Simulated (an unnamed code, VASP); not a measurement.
# BN (Qingsongite): VASP beside the unnamed code

Wanted: the spread between two codes on one cell, functional and k mesh.

Program: the unnamed code. Level of theory: plane waves, with VASP 6.6.1 beside it; zone-centre phonons at r2SCAN. Results are calculated unless marked as measured.

### 1. Set-up

It takes space group F-43m (No. 216, cubic). Conventional cell: a = 3.613 Å, b = 3.613 Å, c = 3.613 Å, α = 90.00°, β = 90.00°, γ = 90.00°. N has 4 B at 1.56 Å nearest. B has 4 N at 1.56 Å nearest. Farther neighbours and most contacts between anions are not listed.

Structure file:

```cif
data_structure
_symmetry_space_group_name_H-M 'F-43m'
_symmetry_Int_Tables_number 216
_cell_length_a 3.6131
_cell_length_b 3.6131
_cell_length_c 3.6131
_cell_angle_alpha 90.000
_cell_angle_beta 90.000
_cell_angle_gamma 90.000
_cell_volume 47.17
loop_
_atom_site_label
_atom_site_type_symbol
_atom_site_symmetry_multiplicity
_atom_site_Wyckoff_symbol
_atom_site_fract_x
_atom_site_fract_y
_atom_site_fract_z
_atom_site_occupancy
N1 N 4 c 0.25000 0.25000 0.25000 1
B1 B 4 a 0.00000 0.00000 0.00000 1
```

### 2. VASP: zone-centre phonons, r2SCAN

Second derivatives magnify differences that forces hide, and they need a tight electronic threshold.

Lines of VASP's logs that name or quote its potential files are left out.

Contents of INCAR:

```
SYSTEM = BN
PREC = Accurate
ENCUT = 520
EDIFF = 1E-08
NELM = 100
ISMEAR = 0
SIGMA = 0.03
LREAL = .FALSE.
ALGO = Normal
METAGGA = R2SCAN
LASPH = .TRUE.
NBANDS = 10
LORBIT = 11
LWAVE = .FALSE.
LCHARG = .FALSE.
KPAR = 2
IBRION = 6
NFREE = 2
POTIM = 0.015
NSW = 1
ISIF = 2
```

Contents of POSCAR:

```
BN
1.0
    0.0000000000      1.8065501681      1.8065501681
    1.8065501681      0.0000000000      1.8065501681
    1.8065501681      1.8065501681      0.0000000000
N B
1 1
Direct
    0.7500000000      0.7500000000      0.7500000000
    0.0000000000      0.0000000000      0.0000000000
```

Contents of KPOINTS:

```
Automatic mesh
0
Gamma
14 14 14
0 0 0
```

PAW data sets: N and B (PBE family, release 64).

On the command line:

```console
> mpirun -np 2 vasp_std
```

Numbers of over 12 decimals in the logs are rounded to 6 here.

The log of the run:

```text
[banner, memory and clock lines left out]
running    2 mpi-ranks, on    1 nodes
 distrk:  each k-point on    1 cores,    2 groups
 distr:  one band on    1 cores,    1 groups

 POSCAR found type information on POSCAR N B
 POSCAR found :  2 types and       2 ions
|                                                                             |
|               ----> ADVICE to this user running VASP <----                  |
|                                                                             |
|     You enforced a specific xc type in the INCAR file but a different       |
|     [... a line on the potential file left out ...]
|     I HOPE YOU KNOW WHAT YOU ARE DOING!                                     |
|                                                                             |

 LDA part: xc-table for (None), standard interpolation
 POSCAR, INCAR and KPOINTS ok, starting setup
 FFT: planning ... GRIDC
 FFT: planning ... GRID_SOFT
 FFT: planning ... GRID
 WAVECAR not read
 entering main loop
       N       E                     dE             d eps       ncg     rms          rms(c)
DAV:   1     0.634419790488E+01    0.63442E+01   -0.52596E+03  2136   0.822E+02
DAV:   2    -0.218851807192E+02   -0.28229E+02   -0.27336E+02  2482   0.175E+02
DAV:   3    -0.224167191528E+02   -0.53154E+00   -0.53067E+00  2466   0.211E+01
DAV:   4    -0.224174952789E+02   -0.77613E-03   -0.77610E-03  2264   0.852E-01
DAV:   5    -0.224174960618E+02   -0.78288E-06   -0.78288E-06  2400   0.280E-02    0.662E+00
DAV:   6    -0.191764533032E+02    0.32410E+01   -0.19442E+00  2170   0.875E+00    0.358E+00
DAV:   7    -0.191725708150E+02    0.38825E-02   -0.26886E-01  2186   0.414E+00    0.185E+00
DAV:   8    -0.191722868975E+02    0.28392E-03   -0.45323E-02  2240   0.148E+00    0.168E-01
DAV:   9    -0.191717726145E+02    0.51428E-03   -0.62296E-03  2440   0.573E-01    0.966E-02
DAV:  10    -0.191717724572E+02    0.15723E-06   -0.43640E-04  2264   0.176E-01    0.316E-02
DAV:  11    -0.191717736347E+02   -0.11775E-05   -0.43205E-05  2330   0.541E-02    0.836E-03
DAV:  12    -0.191717745603E+02   -0.92557E-06   -0.12478E-06  2338   0.108E-02    0.170E-03
DAV:  13    -0.191717746624E+02   -0.10207E-06   -0.26558E-07  2342   0.352E-03    0.893E-04
DAV:  14    -0.191717746883E+02   -0.25894E-07   -0.12922E-08  1288   0.107E-03    0.290E-04
DAV:  15    -0.191717746871E+02    0.11423E-08   -0.12027E-09  1144   0.302E-04
   1 F= -.19171775E+02 E0= -.19171775E+02  d E =-.104610E-25
[...]
2 F= -.19169040E+02 E0= -.19169040E+02  d E =-.646647E-35
[...]
3 F= -.19169040E+02 E0= -.19169040E+02  d E =-.643653E-35
[...]
4 F= -.19169039E+02 E0= -.19169039E+02  d E =-.646757E-35
 Finite differences progress:
  Degree of freedom:   2/  2
  Displacement:        1/  2
  Total:               3/  4
 bond charge predicted
       N       E                     dE             d eps       ncg     rms          rms(c)
DAV:   1    -0.191680535321E+02    0.98586E-03   -0.39337E-01  8726   0.473E+00    0.196E-01
DAV:   2    -0.191689976187E+02   -0.94409E-03   -0.34196E-03  9702   0.586E-01    0.117E-01
DAV:   3    -0.191690303090E+02   -0.32690E-04   -0.34221E-04  9452   0.174E-01    0.139E-02
DAV:   4    -0.191690371100E+02   -0.68010E-05   -0.19095E-05  9838   0.463E-02    0.659E-03
DAV:   5    -0.191690392974E+02   -0.21874E-05   -0.24566E-06  9416   0.148E-02    0.142E-03
DAV:   6    -0.191690393725E+02   -0.75059E-07   -0.13717E-07 10080   0.373E-03    0.667E-04
DAV:   7    -0.191690393927E+02   -0.20244E-07   -0.30314E-08  9260   0.172E-03    0.787E-05
DAV:   8    -0.191690393905E+02    0.21587E-08   -0.34479E-10  4916   0.210E-04
   5 F= -.19169039E+02 E0= -.19169039E+02  d E =-.647075E-35
 Finite differences progress:
  Degree of freedom:   2/  2
  Displacement:        2/  2
  Total:               4/  4
```

Hardware: 2 MPI ranks of Intel Xeon 6975P-C (Granite Rapids), shared host.

Parts of OUTCAR (step 2):

```text
ion  position               nearest neighbor table
   1  0.750  0.750  0.750-   2 1.56   2 1.56   2 1.56   2 1.56
   2  0.000  0.000  0.000-   1 1.56   1 1.56   1 1.56   1 1.56

  LATTYP: Found a face centered cubic cell.
 ALAT       =     3.6131003362

 Subroutine GETGRP returns: Found 24 space group operations
 (whereof 24 operations were pure point group operations)

The static configuration has the point symmetry T_d .

 Found    104 irreducible k-points:

   k-points           NKPTS =    104   k-points in BZ     NKDIM =    104   number of bands    NBANDS=     10

   dimension x,y,z NGX =    20 NGY =   20 NGZ =   20
   dimension x,y,z NGXF=    40 NGYF=   40 NGZF=   40

   ENCUT  =  520.0 eV  38.22 Ry    6.18 a.u.   4.75  4.75  4.75*2*pi/ulx,y,z

   NELECT =       8.0000    total number of electrons

 k-points in reciprocal lattice and weights: Automatic mesh
   0.00000000  0.00000000  0.00000000       0.000
   0.07142857  0.00000000  0.00000000       0.003
   0.14285714  0.00000000  0.00000000       0.003
   0.21428571  0.00000000  0.00000000       0.003
   0.28571429  0.00000000  0.00000000       0.003
   0.35714286  0.00000000  0.00000000       0.003
   0.42857143  0.00000000  0.00000000       0.003
   0.50000000  0.00000000  0.00000000       0.001
   0.07142857  0.07142857  0.00000000       0.002
[...]
-0.28571429  0.42857143  0.21428571       0.009
  -0.28571429  0.50000000  0.21428571       0.004

 average (electrostatic) potential at core
       1 -63.2554       2 -25.9484

 E-fermi :   7.6482

 k-point     1 :       0.0000    0.0000    0.0000
  band No.  band energies     occupation
      1     -14.0478      2.00000
      2       7.1196      2.00000
      3       7.2639      2.00000
      4       7.3989      2.00000
      5      16.6946      0.00000
      6      16.7919      0.00000
      7      16.9055      0.00000
      8      18.3523      0.00000
      9      33.4231      0.00000
    ...

 k-point     2 :       0.0714    0.0000    0.0000
  band No.  band energies     occupation
      1     -13.9191      2.00000
      2       6.4558      2.00000
      3       7.0817      2.00000
      4       7.2572      2.00000
      5      16.9095      0.00000
      6      16.9684      0.00000
      7      17.1038      0.00000
      8      18.8082      0.00000
      9      33.2750      0.00000
    ...

 k-point     3 :       0.1429    0.0000    0.0000
  band No.  band energies     occupation
      1     -13.5367      2.00000
      2       4.7419      2.00000
      3       6.7135      2.00000
      4       6.8945      2.00000
      5      17.2417      0.00000
      6      17.4424      0.00000
      7      17.6379      0.00000
      8      19.9631      0.00000
      9      32.6036      0.00000
    ...

  Total        0.0042737      0.0063504      0.0063504      0.0000000      0.0136900      0.0000000
  in kB        0.5806775      0.8628457      0.8628457      0.0000000      1.8600932      0.0000000
  external PRESSURE =       0.7687896 kB  Pullay stress =       0.0000000 kB

  energy-cutoff  :      520.00
  volume of cell :       11.79
      direct lattice vectors                 reciprocal lattice vectors
     0.000000000  1.806550168  1.806550168    -0.276770614  0.276770614  0.276770614
     1.806550168  0.000000000  1.806550168     0.276770614 -0.276770614  0.276770614
     1.806550168  1.806550168  0.000000000     0.276770614  0.276770614 -0.276770614

 POSITION                                       TOTAL-FORCE (eV/Angst)
 -----------------------------------------------------------------------------------
      2.70983      2.70983      2.70983        -0.364630      0.000000      0.000000
     -0.01500      0.00000      0.00000         0.364630     -0.000000     -0.000000
 -----------------------------------------------------------------------------------
    total drift:                                0.000055     -0.000001     -0.000001

  FREE ENERGIE OF THE ION-ELECTRON SYSTEM (eV)
  ---------------------------------------------------
  free  energy   TOTEN  =       -19.1690393905 eV

  energy  without entropy=      -19.1690393905  energy(sigma->0) =      -19.16903939

 Eigenvectors and eigenvalues of the dynamical matrix
 ----------------------------------------------------

   1 f  =   31.206469 THz   196.076029 2PiTHz 1040.935768 cm-1   129.059529 meV
             X         Y         Z           dx          dy          dz
      2.709825  2.709825  2.709825     0.000000    0.660077    0.000000
      0.000000  0.000000  0.000000     0.000000   -0.751198    0.000000

   2 f  =   31.206469 THz   196.076029 2PiTHz 1040.935768 cm-1   129.059529 meV
             X         Y         Z           dx          dy          dz
      2.709825  2.709825  2.709825     0.000000    0.000000   -0.660077
      0.000000  0.000000  0.000000     0.000000    0.000000    0.751198

   3 f  =   31.206469 THz   196.076029 2PiTHz 1040.935768 cm-1   129.059529 meV
             X         Y         Z           dx          dy          dz
      2.709825  2.709825  2.709825     0.660077   -0.000000   -0.000000
      0.000000  0.000000  0.000000    -0.751198   -0.000000   -0.000000

   4 f/i=    0.000458 THz     0.002876 2PiTHz    0.015268 cm-1     0.001893 meV
             X         Y         Z           dx          dy          dz
      2.709825  2.709825  2.709825    -0.219240   -0.718051   -0.025195
      0.000000  0.000000  0.000000    -0.192646   -0.630951   -0.022139

   5 f/i=    0.000458 THz     0.002876 2PiTHz    0.015268 cm-1     0.001893 meV
             X         Y         Z           dx          dy          dz
      2.709825  2.709825  2.709825     0.718464   -0.219331   -0.001004
      0.000000  0.000000  0.000000     0.631314   -0.192726   -0.000883

   6 f/i=    0.000458 THz     0.002876 2PiTHz    0.015268 cm-1     0.001893 meV
             X         Y         Z           dx          dy          dz
      2.709825  2.709825  2.709825     0.006396    0.024390   -0.750774
      0.000000  0.000000  0.000000     0.005620    0.021432   -0.659705

 ELASTIC MODULI CONTR FROM IONIC RELAXATION (kBar)
 Direction    XX          YY          ZZ          XY          YZ          ZX
 --------------------------------------------------------------------------------
 XX          -0.0000     -0.0000     -0.0000      0.0000      0.0000     -0.0000
 YY          -0.0000     -0.0000     -0.0000      0.0000      0.0000      0.0000
 ZZ          -0.0000     -0.0000     -0.0000      0.0000      0.0000     -0.0000
 XY           0.0000      0.0000      0.0000     -4.6510      0.0000      0.0000
 YZ           0.0000      0.0000      0.0000      0.0000     -4.6510      0.0000
 ZX          -0.0000      0.0000     -0.0000      0.0000      0.0000     -4.6510
 --------------------------------------------------------------------------------

 total charge
# of ion       s       p       d       tot
------------------------------------------
    1        1.228   2.792   0.000   4.020
    2        0.682   1.338   0.000   2.021
--------------------------------------------------
tot          1.911   4.130   0.000   6.041

[... 3 further parts left out ...]
```

The last energy, forces, stress and levels in OUTCAR belong to the last displaced cell, not to the cell of POSCAR. The PAW data sets were made with PBE, which is usual practice but a small mismatch for other functionals.

### 3. The unnamed code: zone-centre phonons, r2SCAN

The unnamed code runs on its default PAW (the set named soft_2) files.

The same cell, functional, mesh and smearing now go to the unnamed code, which takes its cutoff from its data sets.

Contents of input.yaml:

```yaml
crystal:
  lattice:
    - [0.0, 1.8065501681, 1.8065501681]
    - [1.8065501681, 0.0, 1.8065501681]
    - [1.8065501681, 1.8065501681, 0.0]
  atoms:
    - { symbol: "N", position: [0.75, 0.75, 0.75] }
    - { symbol: B, position: [0.0, 0.0, 0.0] }
hamiltonian:
  xc: r2scan
  pseudopotentials: { kind: paw }
kpoints:
  mp_grid: { grid: [14, 14, 14] }
scf:
  occupations: { method: gaussian, width: 0.03 }
phonons:
  method: dfpt
  qpoints: [[0, 0, 0]]
```

On the command line:

```console
> dft run input.yaml --threads 4 --pin off --max-ram 9216MiB --backend cpu --events-out ev --progress --plain --runs-dir out
```

The log of the run:

```text
Engine: dft, x86_64-unknown-linux-gnu
Pseudopotentials: kind: paw
Pseudopotential: N, paw, valence charge 5, recommended cutoff 500 eV (meta_gga), N.paw
Pseudopotential: B, paw, valence charge 3, recommended cutoff 500 eV (meta_gga), B.paw
Functional definition: r2SCAN
  parameter k0 = 0.174
  parameter k1 = 0.065
  parameter a1 = 4.9479
  exchange = r2scan_x(k0 = k0, k1 = k1, a1 = a1)
  correlation = r2scan_c
Crystal: 2 atoms, lattice volume = 11.792 Å³
Basis set: ecut = 500 eV, 307 PW (Γ), exchange–correlation on 100×100×100 points (125 copies of the dense FFT grid, shifted against one another)
Bands: 8, of which v1, the nominal top of the filled ones, is band 4 counted from 1 (3 counted from 0)
Symmetry: 24 space group operations
k-points: 428 of 2744 (irreducible under 4 space group operations, time reversal used)
Non-local potential: N, projectors of the file, l = 0: 2, l = 1: 2, l = 2: 1
Non-local potential: B, projectors of the file, l = 0: 2, l = 1: 2, l = 2: 1
PAW form: soft (Blöchl's): semilocal exchange-correlation on the pseudo side does not see the compensation charge
PAW frozen core: N, regenerated for the run's functional (the file was generated under x = pbe(κ = 0.804, μ = 0.219515), c = pbe(β = 0.066725))
PAW frozen core: B, regenerated for the run's functional (the file was generated under x = pbe(κ = 0.804, μ = 0.219515), c = pbe(β = 0.066725))
PAW one-centre angular grid: N, 302 points (default); XC on 160 Gauss nodes
PAW one-centre angular grid: B, 302 points (default); XC on 160 Gauss nodes
Initial density: superposition of atomic densities (neutral atoms: chi_scale 0, normalization atom), corrected by the library's trained network
Initial wavefunctions: pseudopotential atomic-orbital guess
Functional: x = r2scan, c = r2scan; τ floored in thin density (d = 2e-4 eV/Å³)
SCF iter   1: F=—  HF=-543.914507 eV  |F-HF|=—  |Δ(HF+E_count)|=         —  Δρ=1.17e-2  dr2=1.23e-2  dr2_τ=3.26e-1  ethr=1.77e-3  ⟨swp⟩=4.8  Hψ=23116  notcnv=0
preconditioner: auto → none  [insulator: Δε(μ)=4.943 eV  Ē_g=21.338 eV  σ=0.030 eV  W_gap=1.00  n_scr=0 (ndim 8)  ℏωp=30.6 eV  f_vac=0.000  D(μ)=0.00/eV (n_scr^D=0)  ε∞_Penn≈3.1]
SCF iter   2: F=—  HF=-544.006234 eV  |F-HF|=—  |Δ(HF+E_count)|=   9.17e-2  Δρ=6.52e-3  dr2=1.84e-3  dr2_τ=2.32e-4  ethr=1.54e-4  ⟨swp⟩=2.0  Hψ=10277  notcnv=0
SCF iter   3: F=—  HF=-544.006484 eV  |F-HF|=—  |Δ(HF+E_count)|=   2.50e-4  Δρ=1.62e-3  dr2=1.14e-4  dr2_τ=2.92e-5  ethr=2.30e-5  ⟨swp⟩=3.0  Hψ=6151  notcnv=0
SCF iter   4: F=—  HF=-544.006499 eV  |F-HF|=—  |Δ(HF+E_count)|=   1.51e-5  Δρ=1.64e-4  dr2=1.67e-6  dr2_τ=1.79e-7  ethr=1.43e-6  ⟨swp⟩=2.0  Hψ=5129  notcnv=0
SCF iter   5: F=—  HF=-544.006499 eV  |F-HF|=—  |Δ(HF+E_count)|=   1.32e-7  Δρ=6.35e-5  dr2=3.88e-7  dr2_τ=1.77e-8  ethr=2.09e-8  ⟨swp⟩=2.6  Hψ=5160  notcnv=0
SCF iter   6: F=—  HF=-544.006499 eV  |F-HF|=—  |Δ(HF+E_count)|=   2.90e-7  Δρ=1.13e-5  dr2=1.11e-8  dr2_τ=2.41e-10  ethr=4.85e-9  ⟨swp⟩=2.2  Hψ=5043  notcnv=0
SCF iter   7: F=-544.006499 eV  HF=-544.006499 eV  |F-HF|=1.64e-11  |Δ(HF+E_count)|=  8.83e-10  Δρ=5.64e-7  dr2=7.18e-12  dr2_τ=8.67e-12  ethr=1.00e-12  ⟨swp⟩=4.9  Hψ=16158  notcnv=0
SCF 1 converged in 7 iterations: F = -544.006499 eV  dr2 = 7.18e-12
  greatest PAW one-centre occupation: 0.796 electrons in one spin orbital (limit 2), on the N atom at site 0 (counted from 0), in its partial waves of l = 0
DFPT response loops at Γ: preconditioner auto → none (the input reference at scf.mixing.eps_inf says where Resta's filter doesn't serve); β = 0.50; Broyden in place of MSR1
SCF converged after 7 iterations
Free energy (F): -544.006499 eV
Harris-Foulkes:  -544.006499 eV  (|F-HF|=1.64e-11)
Internal energy: -544.006499 eV  (E = F + TS)
E sigma→0 (E₀):  -544.006499 eV
Fermi energy:    13.533958 eV
--- Per-component energies (eV) ---
  E_band       = 22.077902
  E_kinetic    = 185.995499
  E_local      = -175.048024  (includes V_loc(G=0)·N_el)
  E_nonlocal   = 55.861024
  E_hartree    = 49.593942
  E_xc         = -92.324091
  E_vxc        = -127.780740  (∫ρ·V_xc dr)
  E_paw        = -209.463783  (= ΣΔE_a)
  E_vpaw       = -23.136129  (= ΣTr[D̂ρ^β])
  E_aug_tail   = 0.000018  (compensation charges beyond the density's cutoff)
  E_vtau       = 6.998365  (kinetic-family band-sum trace: ∫τ·v_τ [+ j·A + Jᵃ·Aᵃ] dr)
  E_ewald      = -358.573078
  E_core_change = -0.048007  (= ΣΔE_core)
  E_smearing   = -0.000000  (= −TS)
  E_closure    = 0.000000  (closes the sum)
  Σ components = -544.006499   (vs F -544.006499, Δ=0.00e0)
--- Band table (eV; the first three rows and the last of 428) ---
  k-point 0: bands = ["-10.2721", "11.0344", "11.0344", "11.0344", "20.6072", "20.6072", "20.6072", "22.0804"]
  k-point 1: bands = ["-10.1434", "10.3192", "10.8958", "10.8958", "20.7738", "20.8217", "20.8217", "22.5271"]
  k-point 2: bands = ["-9.7609", "8.5822", "10.5397", "10.5397", "21.0310", "21.3560", "21.3560", "23.6788"]
  k-point 427: bands = ["-4.3785", "2.7299", "3.7620", "5.0616", "21.3488", "24.7086", "26.7167", "27.3229"]
--- Phonons (Γ-DFPT): 2 representative perturbations + reference, on 428 of 2744 k-points (Σ response iterations 10) ---
  k mesh reduced under 4 symmetry operations, with k and −k counted as one. Each operation leaves every solved perturbation unchanged. A smaller set is not considered because the functional reads the kinetic-energy density
  ASR residual: 6.256e-4 → 0.000e0 eV/Å²; symmetrization residual: 1.890e-6 eV/Å²
  ASR residual per site (eV/Å²): 6.26e-4 1.49e-4
  Γ frequencies (cm⁻¹): 0.00 0.00 0.00 1040.10 1040.10 1040.10
  non-analytic LO–TO correction: not included (Born effective charges unavailable; polar crystals: no LO–TO splitting at Γ)
--- Phonons (arbitrary-q DFPT): 1 explicit q-point ---
  q = [0, 0, 0] (of the zone-centre solve; hermiticity 1.56e-7, symmetrization 3.99e-15): 0.00 0.00 0.00 1040.10 1040.10 1040.10
  sum rule: each row above includes the acoustic sum rule's correction from the zone centre's row sums; it moved no ω² by more than (3.48 cm⁻¹)²
```

Elapsed: 6.8 s, on 4 threads of Intel Xeon Platinum 8488C (Sapphire Rapids), shared host; peak memory 0.66 GiB.

### 4. Comparison

Known differences besides the PAW data sets themselves: VASP keeps PBE cores, the unnamed code makes them for the functional; the cutoff is 500 eV in the unnamed code and 520 eV in VASP; VASP uses finite displacements, the unnamed code perturbation theory. Total energies have different zeros and are not compared.

The two programs side by side:

| quantity | unnamed code | VASP | difference |
| --- | --- | --- | --- |
| mode 4 to 6 (cm⁻¹) | 1040.1 | 1040.9 | -0.08 % |

### 5. Summary of results

```
difference in mode 4 to 6 (zone-centre phonons, r2SCAN) : -0.080 %
```

What this shows: The difference in mode 4 to 6 is -0.080 % (zone-centre phonons, r2SCAN), within the 3 % picked in this series as the mark of a large difference. Differences of this kind measure data sets and numerical settings, not the functional's error against experiment.

[Lines on the potential files, build, host, timing and source positions are cut from VASP's logs without a mark.]

[Logs are printed without paths, hosts, clocks, repeated set-up lines and the standing remarks that a program may print on its own settings, such as how far it seeks lower states.]

[Hosts, paths, dates, database ids (printed as entryN), source tags and the programs' standing remarks are cut or masked in the printed files.]
